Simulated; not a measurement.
## Decaying states in the gap of K3NaS2

Wanted: the complex bands of K3NaS2 across its gap.

Main program and level: unnamed code; PBE DFT, plane waves, PAW files, in the first sound run; inputs show where later runs differ.

## Step 1: Starting point

Symmetry: P-6m2, No. 187, hexagonal system. Conventional cell: a = 5.095 Å, b = 5.095 Å, c = 7.373 Å, α = 90.00°, β = 90.00°, γ = 120.00°. K has 3 Na at 3.46 Å and 6 S at 3.46 to 3.48 Å and 5 K at 3.48 to 3.72 Å nearest. Nearest to K lie 5 S at 2.94 to 3.69 Å and 6 K at 3.48 Å. Nearest to Na lie 3 S at 2.94 Å. Nearest to S lie 3 Na at 2.94 Å and 8 K at 3.46 to 3.69 Å. Nearest to S lie 9 K at 2.94 to 3.48 Å. Farther neighbours and most contacts between anions are not listed.

## Step 2: Band edges

The energy window and the wavevectors of the next steps follow from the band edges, so these are searched first, off the mesh as well.

File input.yaml:

```yaml
crystal:
  lattice:
    - [5.0945412452, 0.0, 0.0]
    - [-2.5472706226, 4.412002139, 0.0]
    - [0.0, 0.0, 7.372888]
  atoms:
    - { symbol: K, position: [0.6666666667, 0.3333333333, 0.747703] }
    - { symbol: K, position: [0.6666666667, 0.3333333333, 0.252297] }
    - { symbol: K, position: [0.3333333333, 0.6666666667, 0.0] }
    - { symbol: Na, position: [0.0, 0.0, 0.5] }
    - { symbol: S, position: [0.3333333333, 0.6666666667, 0.5] }
    - { symbol: S, position: [0.0, 0.0, 0.0] }
kpoints:
  mp_grid: { grid: [5, 5, 3] }
  band_path: { path: [VBM, CBM], npoints: 30 }
scf:
  occupations: { method: fixed }
hamiltonian:
  xc: pbe
output:
  eigenvalues: true
```

Command:

```
$ dft run input.yaml --threads 2 --pin off --max-ram 4096MiB --backend cpu --events-out ev --progress --plain --runs-dir out
```

Numbers of over 12 decimals in the logs are rounded to 6 here.

The program printed:

```text
Engine: dft, x86_64-unknown-linux-gnu
Pseudopotentials: kind: paw
Pseudopotential: K, paw, valence charge 9, recommended cutoff 420 eV (normal), K.paw
Pseudopotential: Na, paw, valence charge 9, recommended cutoff 420 eV (normal), Na.paw
Pseudopotential: S, paw, valence charge 6, recommended cutoff 420 eV (normal), S.paw
Functional definition: PBE
  parameter kappa = 0.804
  parameter beta = 0.066725
  exchange = pbe_x(kappa = kappa, mu = beta*pi^2/3)
  correlation = pbe_c(beta = beta)
Crystal: 6 atoms, lattice volume = 165.721 Å³
Basis set: ecut = 420 eV, 3223 PW (Γ)
Bands: 30, of which v1, the nominal top of the filled ones, is band 24 counted from 1 (23 counted from 0)
Symmetry: 12 space group operations
Space group: P-6m2 (ITA 187), of the structure as read, at distance tolerance 5.5e-5 Å
k-points: 10 of 75 (time reversal used)
Non-local potential: K, projectors of the file, l = 0: 3, l = 1: 2, l = 2: 2
Non-local potential: Na, projectors of the file, l = 0: 3, l = 1: 2, l = 2: 1
Non-local potential: S, projectors of the file, l = 0: 2, l = 1: 2, l = 2: 2
PAW form: soft (Blöchl's): semilocal exchange-correlation on the pseudo side does not see the compensation charge
PAW one-centre angular grid: K, 110 points (default); XC on 64 Gauss nodes
PAW one-centre angular grid: Na, 110 points (default); XC on 64 Gauss nodes
PAW one-centre angular grid: S, 110 points (default); XC on 64 Gauss nodes
Initial density: superposition of atomic densities (neutral atoms: chi_scale 0, normalization atom), corrected by the library's trained network
Initial wavefunctions: pseudopotential atomic-orbital guess
Functional: x = pbe(κ = 0.804, μ = 0.219515), c = pbe(β = 0.066725)
SCF iter   1: F=—  HF=-7909.806688 eV  |F-HF|=—  |Δ(HF+E_count)|=         —  Δρ=4.97e-4  dr2=1.19e-3  ethr=1.77e-3  ⟨swp⟩=4.8  Hψ=1082  notcnv=0  defer=35
preconditioner: auto → Resta (q_TF=auto, 2.219 Å⁻¹)  ε∞=2.6  [insulator: Δε(μ)=1.959 eV  Ē_g=13.375 eV  n_scr=22 (ndim 8)  ℏωp=16.8 eV  f_vac=0.000  ε∞_Penn≈2.6]
SCF iter   2: F=—  HF=-7909.803601 eV  |F-HF|=—  |Δ(HF+E_count)|=   3.09e-3  Δρ=3.37e-4  dr2=4.58e-4  ethr=2.47e-6  ⟨swp⟩=2.1  Hψ=641  notcnv=0  defer=40
SCF iter   3: F=—  HF=-7909.803623 eV  |F-HF|=—  |Δ(HF+E_count)|=   2.20e-5  Δρ=1.77e-4  dr2=8.46e-5  ethr=9.54e-7  ⟨swp⟩=2.0  Hψ=504  notcnv=0  defer=40
SCF iter   4: F=—  HF=-7909.803622 eV  |F-HF|=—  |Δ(HF+E_count)|=   5.51e-7  Δρ=7.60e-5  dr2=7.46e-6  ethr=1.76e-7  ⟨swp⟩=2.0  Hψ=357  notcnv=0  defer=31
SCF iter   5: F=—  HF=-7909.803622 eV  |F-HF|=—  |Δ(HF+E_count)|=   2.89e-7  Δρ=1.75e-5  dr2=5.56e-7  ethr=1.55e-8  ⟨swp⟩=2.0  Hψ=524  notcnv=0  defer=35
SCF iter   6: F=-7909.803622 eV  HF=-7909.803622 eV  |F-HF|=2.88e-8  |Δ(HF+E_count)|=   1.71e-7  Δρ=5.23e-6  dr2=6.81e-8  ethr=2.08e-10  ⟨swp⟩=11.0  Hψ=1305  notcnv=0
SCF 1 converged in 6 iterations: F = -7909.803622 eV  dr2 = 6.81e-8
  greatest PAW one-centre occupation: 0.999 electrons in one spin orbital (limit 2), on the Na atom at site 3 (counted from 0), in its partial waves of l = 0
NSCF: frozen V_eff on 28 k-points
NSCF: frozen V_eff on 20 k-points
[...]
SCF converged after 6 iterations
Free energy (F): -7909.803622 eV
Harris-Foulkes:  -7909.803622 eV  (|F-HF|=2.88e-8)
Internal energy: -7909.803622 eV  (E = F + TS)
E sigma→0 (E₀):  -7909.803622 eV
Fermi energy:    3.876078 eV
--- Per-component energies (eV) ---
  E_band       = -527.882026
  E_kinetic    = 1097.925100
  E_local      = -3211.584338  (includes V_loc(G=0)·N_el)
  E_nonlocal   = 209.749530
  E_hartree    = 1117.475142
  E_xc         = -640.879422
  E_vxc        = -722.493741  (∫ρ·V_xc dr)
  E_paw        = -3809.278753  (= ΣΔE_a)
  E_vpaw       = -136.427833  (= ΣTr[D̂ρ^β])
  E_aug_tail   = -0.000042  (compensation charges beyond the density's cutoff)
  E_ewald      = -2673.210839
  E_smearing   = -0.000000  (= −TS)
  E_closure    = -0.000000  (closes the sum)
  Σ components = -7909.803622   (vs F -7909.803622, Δ=0.00e0)
--- Band table (eV; the first three rows and the last of 10) ---
  k-point 0: bands = [... 20 lower, 2.9380, 3.3782, 3.3782, 3.8761, 5.8216, 8.0879, 8.5041, 8.7605, ... 2 higher]
  k-point 1: bands = [... 20 lower, 3.0136, 3.2797, 3.2797, 3.2967, 6.5931, 8.0269, 8.7487, 8.7487, ... 2 higher]
  k-point 2: bands = [... 20 lower, 2.9552, 3.0588, 3.3928, 3.7083, 6.5918, 8.0235, 8.4836, 9.0974, ... 2 higher]
  k-point 9: bands = [... 20 lower, 2.8040, 3.2797, 3.3659, 3.4149, 8.0353, 8.3022, 8.8336, 9.0076, ... 2 higher]
```

Run time: 17 s. Hardware: 2 threads of Intel Xeon Platinum 8488C (Sapphire Rapids), shared host; peak memory 0.42 GiB; 17 s of CPU time.

Numbers from this step:

```yaml
free_energy: -7909.8036 eV
fermi_energy: 3.876 eV
gap_on_the_k_mesh: 1.946 eV
gap_on_path: 1.946 eV, by band count; negative where bands overlap
direct_gap_on_path: 1.946 eV
edge_places_on_path: 0, 0 1/A along the path
```

Levels at VBM (eV): -1.43, -0.94, -0.94, -0.50, -0.50, 0.00, 1.95, 4.21, 4.63, 4.88, 4.88, 5.03.

The searched edges give 1.95 eV, as on the mesh.

## Step 3: Complex bands

This step: PBE DFT, plane waves, PAW files; complex bands by layer matching along the plane's normal.

The same crystal is laid in a cell whose first two vectors span the (001) plane (indices of the standard conventional cell, whose axes can be ordered otherwise than in the bulk input). At fixed energy and wavevector in the plane the solver finds all kz, real and complex. A few wavevectors are listed, (0, 0) and (0.5, 0) in units of the plane's reciprocal vectors; the slowest state needn't be among them.

File input.yaml:

```yaml
crystal:
  lattice:
    - [5.0945412452, 0.0, 0.0]
    - [2.5472706226, 4.412002139, 0.0]
    - [0.0, 0.0, 7.372888]
  atoms:
    - { symbol: K, position: [0.6666666667, 0.6666666667, 0.747703] }
    - { symbol: K, position: [0.6666666667, 0.6666666667, 0.252297] }
    - { symbol: K, position: [0.3333333333, 0.3333333333, 0.0] }
    - { symbol: Na, position: [0.0, 0.0, 0.5] }
    - { symbol: S, position: [0.3333333333, 0.3333333333, 0.5] }
    - { symbol: S, position: [0.0, 0.0, 0.0] }
kpoints:
  mp_grid: { grid: [5, 5, 3] }
scf:
  occupations: { method: fixed }
hamiltonian:
  xc: pbe
output:
  eigenvalues: true
  transmission:
    leads: [[0, 0]]
    kpoints: [[0.0, 0.0], [0.5, 0.0]]
    e_range: [-1.0, 2.95]
    de: 0.1
```

The program printed:

```text
[...]
Crystal: 6 atoms, lattice volume = 165.721 Å³
Basis set: ecut = 420 eV, 3223 PW (Γ)
Bands: 30, of which v1, the nominal top of the filled ones, is band 24 counted from 1 (23 counted from 0)
Symmetry: 12 space group operations
[...]
k-points: 10 of 75 (time reversal used)
[...]
SCF iter   1: F=—  HF=-7909.806683 eV  |F-HF|=—  |Δ(HF+E_count)|=         —  Δρ=4.96e-4  dr2=1.18e-3  ethr=1.77e-3  ⟨swp⟩=4.6  Hψ=1080  notcnv=0  defer=35
[...]
SCF iter   6: F=-7909.803622 eV  HF=-7909.803622 eV  |F-HF|=2.83e-8  |Δ(HF+E_count)|=   1.70e-7  Δρ=5.16e-6  dr2=6.70e-8  ethr=2.08e-10  ⟨swp⟩=11.0  Hψ=1305  notcnv=0
SCF 1 converged in 6 iterations: F = -7909.803622 eV  dr2 = 6.70e-8
[...]
transmission: 10 of 20 steps passed
transmission: 20 of 20 steps passed
SCF converged after 6 iterations
Free energy (F): -7909.803622 eV
[...]
Internal energy: -7909.803622 eV  (E = F + TS)
E sigma→0 (E₀):  -7909.803622 eV
Fermi energy:    3.876077 eV
[...]
--- Band table (eV; the first three rows and the last of 10) ---
  k-point 0: bands = [... 20 lower, 2.9380, 3.3782, 3.3782, 3.8761, 5.8216, 8.0879, 8.5041, 8.7605, ... 2 higher]
  k-point 1: bands = [... 20 lower, 3.0136, 3.2797, 3.2797, 3.2967, 6.5931, 8.0269, 8.7487, 8.7487, ... 2 higher]
  k-point 2: bands = [... 20 lower, 2.9552, 3.0588, 3.3928, 3.7083, 6.5918, 8.0235, 8.4836, 9.0974, ... 2 higher]
  k-point 9: bands = [... 20 lower, 2.8040, 3.2797, 3.3659, 3.4149, 8.0353, 8.3022, 8.8336, 9.0076, ... 2 higher]
--- Transmission ---
  basis      : 199 plane waves across, 10 finite elements along
  points     : 2, as listed
  energies   : 40 from -1.000000 to 2.900000 eV about the Fermi level, 0.100000 eV apart; the leads are filled to 0.972775 eV, and channels, transmission and decay are at 1.000000 eV
  crystal 0  : K3S2Na1, at the sites [0, 0], period 7.3729 Å: whole cells are its period
    offset         : up to 0.0000 Å between an atom of the period and one for which it stands
    channels       : 0.000000e0 a spin
    conductance    : none, the energies end too early or step too widely for 300 K: set another output.transmission.e_range or a lower de, or, where they end at an eighth of basis.ecutwfc, a higher one
    slowest decay  : 0.1900 /Å at (0.0000, 0.0000)
```

Wall time 34 s (2 threads); peak memory 0.71 GiB.

Numbers from this step:

```yaml
level_to_which_the_leads_are_filled: 0.9728 eV from the Fermi level
decay_constant_at_the_filling_level_zone_centre: 0.1900 Å⁻¹
decay_constant_at_the_filling_level_slowest_listed_point: 0.19 Å⁻¹
```

K parallel (0, 0); values up to 1.5 1/Å, a degenerate pair printed once or twice; energies at which all values exceed this have no row. Table of Im kz of the slowest decaying states by energy, zero at the highest filled level on the SCF mesh:

```
energy (eV)  decay 1 (Å⁻¹)  decay 2 (Å⁻¹)  decay 3 (Å⁻¹)  decay 4 (Å⁻¹)
      -1.00         0.0468          0.233          0.666          0.785
      -0.80         0.0772          0.665          0.778           1.20
      -0.70          0.106          0.663          0.775           1.19
      -0.50          0.657          0.768           1.17           1.43
      -0.40          0.240          0.654          0.764           1.15
      -0.20          0.379          0.645          0.757           1.13
      -0.10          0.420           0.64          0.754           1.12
       0.00         5.7e-4          0.453          0.635          0.750
       0.10         0.0900          0.479          0.629          0.746
       0.20          0.122          0.500          0.623          0.742
       0.40          0.160          0.533          0.611          0.734
       0.60          0.180          0.556          0.597          0.725
       0.70          0.186          0.565          0.590          0.720
       0.90          0.191          0.575          0.578          0.711
       1.00          0.190          0.567          0.583          0.706
       1.20          0.183          0.551          0.590          0.695
       1.30          0.177          0.543          0.592          0.690
       1.50          0.157          0.526          0.594          0.678
       1.70          0.124          0.508          0.593          0.666
       1.80          0.098          0.498          0.592          0.659
       2.00          0.479          0.588          0.646          0.873
       2.10          0.469          0.585          0.639          0.860
       2.30          0.449          0.578          0.624          0.832
       2.40          0.439          0.573          0.617          0.818
       2.60          0.417          0.563          0.601          0.788
       2.70          0.406          0.558          0.592          0.773
       2.90          0.382          0.546          0.574          0.740
```

K parallel (0, 0). Table of Re kz of states that move upwards by energy, zero at the highest filled level on the SCF mesh:

```
energy (eV)  channel 1 (Å⁻¹)  channel 2 (Å⁻¹)  channel 3 (Å⁻¹)
      -1.00                -                -                -
      -0.90            0.193            0.193                -
      -0.70           -0.331                -                -
      -0.60           -0.292           -0.291           -0.291
      -0.50           -0.255          -0.0376          -0.0376
      -0.30           -0.182                -                -
      -0.20           -0.143                -                -
      -0.10          -0.0971                -                -
       0.00                -                -                -
       0.10                -                -                -
       0.20                -                -                -
       0.30                -                -                -
       0.50                -                -                -
       0.60                -                -                -
       0.70                -                -                -
       0.90                -                -                -
       1.00                -                -                -
       1.20                -                -                -
       1.30                -                -                -
       1.40                -                -                -
       1.60                -                -                -
       1.70                -                -                -
       1.80                -                -                -
       2.00           0.0632                -                -
       2.10            0.109                -                -
       2.20            0.144                -                -
       2.40            0.201                -                -
       2.50            0.228                -                -
       2.60            0.254                -                -
       2.80            0.306                -                -
       2.90            0.335                -                -
```

K parallel (0.5, 0); values up to 1.5 1/Å, a degenerate pair printed once or twice; energies at which all values exceed this have no row. The Im kz of the slowest decaying states by energy, zero at the highest filled level on the SCF mesh:

```
energy (eV)  decay 1 (Å⁻¹)  decay 2 (Å⁻¹)  decay 3 (Å⁻¹)  decay 4 (Å⁻¹)
      -1.00          0.264          0.577          0.733           1.03
      -0.80         0.0951          0.111          0.568          0.709
      -0.70         0.0919          0.564          0.721           1.00
      -0.50          0.107          0.557          0.610          0.980
      -0.40          0.151          0.555          0.967           1.04
      -0.20          0.284          0.549          0.735          0.934
      -0.10          0.321          0.547          0.806          0.909
       0.00          0.350          0.545          0.871          0.992
       0.10          0.374          0.542          0.880          0.979
       0.20          0.393          0.540          0.886          0.967
       0.40          0.423          0.535          0.892          0.941
       0.60          0.444          0.529          0.893          0.914
       0.70          0.452          0.525          0.891          0.901
       0.90          0.464          0.518          0.876          0.887
       1.00          0.468          0.514          0.863          0.884
       1.20          0.474          0.505          0.838          0.877
       1.30          0.475          0.499          0.825          0.872
       1.50          0.475          0.487          0.800          0.862
       1.70          0.472          0.473          0.776          0.851
       1.80          0.466          0.470          0.764          0.845
       2.00          0.447          0.463          0.740          0.832
       2.10          0.437          0.458          0.728          0.824
       2.30          0.414          0.447          0.705          0.810
       2.40          0.400          0.441          0.693          0.802
       2.60          0.369          0.426          0.670          0.785
       2.70          0.350          0.418          0.658          0.776
       2.90          0.304          0.401          0.634          0.758
```

At the listed wavevectors the last open channel is at -0.10 eV and the next at +2.00 eV on the grid. At +1.00 eV, the grid energy nearest the filling level (the middle of the gap on the SCF mesh), the slowest state at the listed wavevectors decays with κ = 0.19 Å⁻¹, its amplitude falling by e over 5.3 Å. Through 1 nm of this crystal that state's transmission falls by exp(−2 × 0.19 Å⁻¹ × 10 Å) = 0.022.

## Step 4: Decay over the two-dimensional zone

The listed points could miss the slowest state, so one energy near mid-gap is solved on a mesh of 12×12.

input.yaml: that of step 3 with these lines changed.

```diff
@@ -20,6 +20,2 @@
   eigenvalues: true
-  transmission:
-    leads: [[0, 0]]
-    kpoints: [[0.0, 0.0], [0.5, 0.0]]
-    e_range: [-1.0, 2.95]
-    de: 0.1
+  transmission: { leads: [[0, 0]], kmesh: [12, 12], e_range: [0.97, 0.98], de: 0.05 }
```

The program printed:

```text
[...]
Crystal: 6 atoms, lattice volume = 165.721 Å³
Basis set: ecut = 420 eV, 3223 PW (Γ)
Bands: 30, of which v1, the nominal top of the filled ones, is band 24 counted from 1 (23 counted from 0)
Symmetry: 12 space group operations
[...]
k-points: 10 of 75 (time reversal used)
[...]
SCF iter   1: F=—  HF=-7909.806683 eV  |F-HF|=—  |Δ(HF+E_count)|=         —  Δρ=4.96e-4  dr2=1.18e-3  ethr=1.77e-3  ⟨swp⟩=4.6  Hψ=1080  notcnv=0  defer=35
[...]
SCF iter   6: F=-7909.803622 eV  HF=-7909.803622 eV  |F-HF|=2.83e-8  |Δ(HF+E_count)|=   1.70e-7  Δρ=5.16e-6  dr2=6.70e-8  ethr=2.08e-10  ⟨swp⟩=11.0  Hψ=1305  notcnv=0
SCF 1 converged in 6 iterations: F = -7909.803622 eV  dr2 = 6.70e-8
[...]
transmission: 40 of 190 steps passed
transmission: 80 of 190 steps passed
[...]
transmission: 190 of 190 steps passed
SCF converged after 6 iterations
Free energy (F): -7909.803622 eV
[...]
Internal energy: -7909.803622 eV  (E = F + TS)
E sigma→0 (E₀):  -7909.803622 eV
Fermi energy:    3.876077 eV
[...]
--- Band table (eV; the first three rows and the last of 10) ---
  k-point 0: bands = [... 20 lower, 2.9380, 3.3782, 3.3782, 3.8761, 5.8216, 8.0879, 8.5041, 8.7605, ... 2 higher]
  k-point 1: bands = [... 20 lower, 3.0136, 3.2797, 3.2797, 3.2967, 6.5931, 8.0269, 8.7487, 8.7487, ... 2 higher]
  k-point 2: bands = [... 20 lower, 2.9552, 3.0588, 3.3928, 3.7083, 6.5918, 8.0235, 8.4836, 9.0974, ... 2 higher]
  k-point 9: bands = [... 20 lower, 2.8040, 3.2797, 3.3659, 3.4149, 8.0353, 8.3022, 8.8336, 9.0076, ... 2 higher]
--- Transmission ---
  basis      : 199 plane waves across, 10 finite elements along
  points     : 19, standing for a mesh of 12 x 12
  energies   : 1 from 0.970000 to 0.970000 eV about the Fermi level; the leads are filled to 0.972775 eV, and channels, transmission and decay are at 0.970000 eV
  crystal 0  : K3S2Na1, at the sites [0, 0], period 7.3729 Å: whole cells are its period
[...]
channels       : 0.000000e0 a spin
    conductance    : none, crystal 0 has no channel at the energies, or these end too early or step too widely for 300 K: set another output.transmission.e_range or a lower de, or, where they end at an eighth of basis.ecutwfc, a higher one
    slowest decay  : 0.1904 /Å at (0.0000, 0.0000)
```

It took 36 s on 2 threads; peak memory 0.78 GiB; 36 s of CPU time.

Numbers from this step:

```
least decay constant on the mesh : 0.1904 Å⁻¹
```

Slowest decay constant (1/Å; 0 where a channel is open) over k1 and k2. At 0.9700 eV from the Fermi level.

Values, 12 rows by 12 columns:
```
0.498 0.585 0.508 0.508 0.585 0.498 0.483 0.501 0.474 0.474 0.501 0.483
0.556 0.508 0.478 0.508 0.556 0.501 0.477 0.445 0.425 0.445 0.477 0.501
0.514 0.508 0.508 0.514 0.474 0.445 0.401 0.363 0.363 0.401 0.445 0.474
0.556 0.585 0.556 0.474 0.425 0.363 0.299 0.274 0.299 0.363 0.425 0.474
0.498 0.498 0.501 0.445 0.363 0.274 0.220 0.220 0.274 0.363 0.445 0.501
0.467 0.483 0.477 0.401 0.299 0.220 0.190 0.220 0.299 0.401 0.477 0.483
0.498 0.501 0.445 0.363 0.274 0.220 0.220 0.274 0.363 0.445 0.501 0.498
0.556 0.474 0.425 0.363 0.299 0.274 0.299 0.363 0.425 0.474 0.556 0.585
0.514 0.474 0.445 0.401 0.363 0.363 0.401 0.445 0.474 0.514 0.508 0.508
0.556 0.501 0.477 0.445 0.425 0.445 0.477 0.501 0.556 0.508 0.478 0.508
0.498 0.483 0.501 0.474 0.474 0.501 0.483 0.498 0.585 0.508 0.508 0.585
0.467 0.498 0.556 0.514 0.556 0.498 0.467 0.498 0.556 0.514 0.556 0.498
```
Columns: k1 (b1) from -0.5 to 0.417; rows upwards: k2 (b2) from -0.5 to 0.417.

The least value on the mesh is 0.190 Å⁻¹ at +0.97 eV. At that energy the listed points give about 0.190 Å⁻¹ by interpolation, so the mesh holds no clearly slower state.

(Part 1 of 2 ends here.)

[Logs are printed without paths, hosts, clocks, repeated set-up lines and the standing remarks that a program may print on its own settings, such as how far it seeks lower states.]

[Hosts, paths, dates, database ids (printed as entryN), source tags and the programs' standing remarks are cut or masked in the printed files.]
